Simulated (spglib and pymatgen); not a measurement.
Space group P4/mmm (No. 123); a = b = 3.562 Å, c = 9.303 Å, α = β = γ = 90.00°

```json
[
 {"atom": "Dy", "site": "2h", "symmetry": "4mm", "x": "0.5000", "y": "0.5000", "z": "0.2346"},
 {"atom": "Dy", "site": "1b", "symmetry": "4/mmm", "x": "0.0000", "y": "0.0000", "z": "0.5000"},
 {"atom": "Mg", "site": "1a", "symmetry": "4/mmm", "x": "0.0000", "y": "0.0000", "z": "0.0000"}
]
```

**Question.** Do the factor-group analysis of the Γ-point phonons.

**Answer.** Point group 4/mmm, 4 atoms in the primitive cell, 12 modes. Γ = A1g + Eg + 3A2u + 3Eu. Acoustic: A2u + Eu. IR active: 2A2u + 2Eu. Raman active: A1g + Eg. Silent: none. (Labels as in phonopy's character tables, standard setting.)

The structure is the DFT-relaxed one (GGA, GGA+U or r2SCAN) of Materials Project entry mp-1225309. (spglib and pymatgen; tolerance 0.01 Å.)
